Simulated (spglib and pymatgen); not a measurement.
Space group Immm (No. 71); a = 5.050 Å, b = 8.537 Å, c = 8.689 Å, α = β = γ = 90.00°

```json
[
 {"atom": "Y", "site": "2a", "symmetry": "mmm", "x": "0.0000", "y": "0.0000", "z": "0.0000"},
 {"atom": "Ga", "site": "4g", "symmetry": "m2m", "x": "0.0000", "y": "0.3341", "z": "0.0000"},
 {"atom": "Ga", "site": "4i", "symmetry": "mm2", "x": "0.0000", "y": "0.0000", "z": "0.3436"},
 {"atom": "Ga", "site": "4j", "symmetry": "mm2", "x": "0.5000", "y": "0.0000", "z": "0.1815"},
 {"atom": "Fe", "site": "4h", "symmetry": "m2m", "x": "0.5000", "y": "0.2450", "z": "0.0000"},
 {"atom": "Fe", "site": "8k", "symmetry": "-1", "x": "0.2500", "y": "0.2500", "z": "0.2500"}
]
```

Do the factor-group analysis of the Γ-point phonons.

Point group mmm, 13 atoms in the primitive cell, 39 modes. Γ = 4Ag + 2B1g + 2B2g + 4B3g + 3Au + 8B1u + 8B2u + 8B3u. Acoustic: B1u + B2u + B3u. IR active: 7B1u + 7B2u + 7B3u. Raman active: 4Ag + 2B1g + 2B2g + 4B3g. Silent: 3Au. (Labels as in phonopy's character tables, standard setting.)

Coordinates from mp-1104485 of the Materials Project (computed, not measured). Worked out with spglib and pymatgen to 0.01 Å.
